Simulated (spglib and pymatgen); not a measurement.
A powder of DyTlSe2 is trigonal.

Simulated powder pattern, Cu Kα, λ = 1.54184 Å (kinematic, ideal powder, no thermal factors, no anomalous dispersion; the 18 strongest lines at most, above 1 %, up to 2θ = 90°):

```
2θ (°)  I/Imax (%)
------  ----------
23.01           12
25.87           21
29.16          100
31.42          4.1
39.90           38
43.46           36
46.56          8.2
47.02          6.4
49.74          9.8
53.20           19
60.46           11
61.61          5.2
65.95           14
69.95          4.4
71.04           16
77.36           11
79.77          6.2
89.44          5.5
```

Q: What lattice and cell parameters give these lines?

A: Centring R, a = 4.164 Å, b = 4.164 Å, c = 23.190 Å, α = 90.00°, β = 90.00°, γ = 120.00°. Lines: 23.01° (0006), 25.87° (0 1 -1 2), 29.16° (1 0 -1 4), 31.42° (0 1 -1 5), 39.90° (0 1 -1 8), 43.46° (1 1 -2 0), 46.56° (1 0 -1 10), 47.02° (0 0 0 12), 49.74° (1 1 -2 6), 53.20° (0 2 -2 4), 60.46° (2 0 -2 8), 61.61° (0 1 -1 14), 65.95° (1 1 -2 12), 69.95° (1 0 -1 16), 71.04° (2 1 -3 4), 77.36° (1 2 -3 8), 79.77° (3 0 -3 0), 89.44° (1 1 -2 18). The structure behind the pattern has space group R-3m, hexagonal axes (No. 166); the lines alone need not fix it.

Coordinates from mp-568062 of the Materials Project (computed, not measured). (spglib and pymatgen; tolerance 0.01 Å.)
